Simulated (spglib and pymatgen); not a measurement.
RbZn$_{4}$As$_{3}$: one structure

A powder of RbZn4As3 is tetragonal.

Simulated powder pattern, Mo Kα, λ = 0.71073 Å (kinematic, ideal powder, no thermal factors, no anomalous dispersion; the 18 strongest lines at most, above 1 %, up to 2θ = 45°):

```
2θ (°)  I/Imax (%)
------  ----------
3.91            44
11.75           11
12.57          100
14.45           32
15.34          8.7
15.98           12
18.24           60
19.72           62
21.02           56
23.46           38
23.62          8.9
24.15          9.5
28.03           22
30.95           15
33.65           18
34.18          8.5
35.30           22
36.86          9.1
```

Task: Assign Miller indices and find the cell.

Result: Centring P, a = b = 4.150 Å, c = 10.418 Å, α = β = γ = 90.00°. Lines: 3.91° (001), 11.75° (003), 12.57° (102), 14.45° (111), 15.34° (103), 15.98° (112), 18.24° (113), 19.72° (200), 21.02° (114), 23.46° (212), 23.62° (006), 24.15° (115), 28.03° (220), 30.95° (206), 33.65° (313), 34.18° (207), 35.30° (314), 36.86° (322). The structure behind the pattern has space group P4/mmm (No. 123); the lines alone need not fix it.

Structure: Materials Project mp-975144, relaxed with DFT. (spglib and pymatgen; tolerance 0.01 Å.)
